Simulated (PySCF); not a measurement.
Gas-phase reaction: 2 GeH₂ + GeH₄ ⇌ Ge₃H₈

Computed with PySCF and rigid-rotor harmonic-oscillator thermochemistry at 1 bar. † marks an energy on the PBE0/def2-TZVP geometry and frequencies; other levels use their own. MP2 freezes the core. 6-31G* has spherical d functions here. All species are closed-shell singlets. B3LYP is the form with VWN-RPA correlation. Ge: all electrons, no relativistic terms. GeH₂: computed as isolated molecules; such fragments, hydroxides, amides, oligomers or adducts are transient or little studied in the gas. MP2 isn't extrapolated to the basis-set limit; its ΔH°(298 K) is -399.2 kJ in def2-SVP and -425.1 kJ in def2-TZVPP. The harmonic model lacks anharmonicity and excited electronic states, which grow with temperature; levels with a mode under 35 cm⁻¹ are left out. Internal rotation in Ge₃H₈ is treated as a harmonic vibration of one conformer, which makes the entropy rough.

ΔH° and ΔS° at 298 K: B3LYP/def2-TZVP† -333 kJ, -271 J/K; BLYP/def2-TZVP† -306 kJ, -271 J/K; HF/6-31G* -322 kJ, -275 J/K; MP2/def2-SVP† -399 kJ, -271 J/K; PBE/def2-SVP -379 kJ, -269 J/K.

Task: With the heat capacities included, give log10 K (1 bar) at 600, 1200, 1800, 2000, 2500 K from B3LYP/def2-TZVP†, BLYP/def2-TZVP†, HF/6-31G*, MP2/def2-SVP†, PBE/def2-SVP.

Result: 
| T (K) | B3LYP/def2-TZVP† | BLYP/def2-TZVP† | HF/6-31G* | MP2/def2-SVP† | PBE/def2-SVP |
|---|---|---|---|---|---|
| 600 | 15.0 | 12.6 | 13.8 | 20.8 | 19.2 |
| 1200 | 1.0 | -0.1 | 0.3 | 3.9 | 3.2 |
| 1800 | -3.4 | -4.1 | -3.9 | -1.4 | -1.8 |
| 2000 | -4.2 | -4.9 | -4.7 | -2.5 | -2.8 |
| 2500 | -5.6 | -6.2 | -6.1 | -4.2 | -4.5 |
